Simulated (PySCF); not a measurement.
Zn(Br)(GeH3) (BrGeH₃Zn), SMILES [Zn]([Br])[GeH3]. Heavy atoms are numbered as in [Zn:1]([Br:2])[GeH3:3]. Hydrogens are named by the atom that carries them.

Geometry optimised at PBE-D3(BJ)/def2-SVP.

Computed with PySCF with PBE/def2-TZVPD.

Mulliken values depend strongly on the basis, most of all with diffuse functions as here. ESP charges are fitted to the potential on shells at 1.4 to 2.0 van der Waals radii. Atomic charges (e), one atom of each kind:

| atom | ESP fit | IAO | Mulliken |
|---|---|---|---|
| Zn1 | 0.42 | ? | -0.14 |
| Br2 | -0.31 | ? | -0.12 |
| Ge3 (GeH3) | -0.12 | ? | 0.15 |
| H on Ge3 | 0.00 | ? | 0.04 |

### Question
Complete the blanks. (The exact figures need the calculation; the answer reports its results.)

### Answer

- Zn1, IAO: 1.09
- Br2, IAO: -0.69
- Ge3 (GeH3), IAO: -0.26
- H on Ge3, IAO: -0.05
